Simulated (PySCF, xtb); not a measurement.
CH2ClFOSi, SMILES O=C[Si@H](F)Cl. Other conformers were not sampled.

Harmonic wavenumbers (cm⁻¹) from GFN2-xTB (xtb 6.7.1) at its own minimum, in rising order: 45, 127, 168, 188, 347, 527, 601, 641, 682, 775, 816, 1359, 1757, 2413, 2681.

Problem. What does B3LYP-D3(BJ)/def2-SVP (PySCF 2.14.0) give at its own minimum? (Estimate from the structure and the level; the computed values follow.)

Solution. 31, 155, 185, 231, 349, 558, 724, 775, 810, 873, 927, 1381, 1790, 2303, 2832. Paired by order, the mean absolute difference is 70 cm⁻¹ and the zero-point energies are 18.8 and 19.9 kcal/mol.
